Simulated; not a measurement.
DFT, PBE, plane waves, the program's default PAW files: diamond-structure Si with a vacancy, atoms displaced (Si215), unrelaxed at the host's lattice constant, 215 atoms. Basis and mesh were picked for this test and aren't claimed converged.

```
Property                                                    Value
-----------------------------  ----------------------------------
cell                           16.29, 16.29, 16.29 Å; 90, 90, 90°
distance to the nearest atom                       2.23 to 2.37 Å
task                                                 single point
k mesh                                                      1×1×1
hamiltonian.xc                                                pbe
kind of files                                                 paw
scf.occupations.method                                   gaussian
scf.occupations.width                                     0.05 eV
output.forces                                                true
memory maximum (--max-ram)                                 200GiB
accuracy                                         medium (default)
basis.precision                                    auto (default)
basis.xc_grid                                         2 (default)
scf.mixing.algorithm                               auto (default)
scf.mixing.preconditioner                          auto (default)
scf.convergence.dr2_threshold                     1e-06 (default)
scf.lower_state_search                            light (default)
k-points after symmetry                                         1
bands at the start                                            645
electrons                                                     860
plane waves at Γ                                            84727
cutoff (eV)                                                   420
FFT grid                                              120×120×120
symmetry operations                                             1
```

Machine: one whole node, Arm Neoverse V2, 96 cores on 1 socket, no SMT, 1 L3 cache group.

Wall times, medians of two to five repeats, each run alone on the node (launch to exit). Processes are pinned to neighbouring cores unless said otherwise. Build: release build for Arm (Neoverse V2), one process with threads. Other compilers and libraries give other times. Scratch files lie in a memory file system.

All on 32 threads. Base settings, kept where nothing else is said: scf.eigensolver.kind = auto (default), scf.eigensolver.cushion = auto (default), scf.eigensolver.mixed_precision = false (default) (scf.eigensolver.max_subspace_factor not set). Ways to run it:…
- scf.eigensolver.kind = davidson, scf.eigensolver.max_subspace_factor = 2
- scf.eigensolver.kind = davidson, scf.eigensolver.cushion = true
- scf.eigensolver.kind = davidson, scf.eigensolver.max_subspace_factor = 6
- scf.eigensolver.kind = davidson
- the base settings
- scf.eigensolver.kind = davidson, scf.eigensolver.mixed_precision = true

Task: How does the memory of the whole job compare between these ways of running it?

Result: Most: scf.eigensolver.kind = davidson, scf.eigensolver.mixed_precision = true, 16 GiB; least: scf.eigensolver.kind = davidson, scf.eigensolver.max_subspace_factor = 2, 5.7 GiB (peak over all processes, with shared segments and scratch files, sampled up to once a second).

```json
[
 {"way": "scf.eigensolver.kind = davidson, scf.eigensolver.max_subspace_factor = 2", "memory in all": "5.7 GiB", "wall time": "41 s"},
 {"way": "the base settings", "memory in all": "7.0 GiB", "wall time": "10 s"},
 {"way": "scf.eigensolver.kind = davidson", "memory in all": "7.9 GiB", "wall time": "42 s"},
 {"way": "scf.eigensolver.kind = davidson, scf.eigensolver.cushion = true", "memory in all": "8.1 GiB", "wall time": "36 s"},
 {"way": "scf.eigensolver.kind = davidson, scf.eigensolver.max_subspace_factor = 6", "memory in all": "10 GiB", "wall time": "38 s"},
 {"way": "scf.eigensolver.kind = davidson, scf.eigensolver.mixed_precision = true", "memory in all": "16 GiB", "wall time": "50 s"}
]
```

Keys are those of the program.
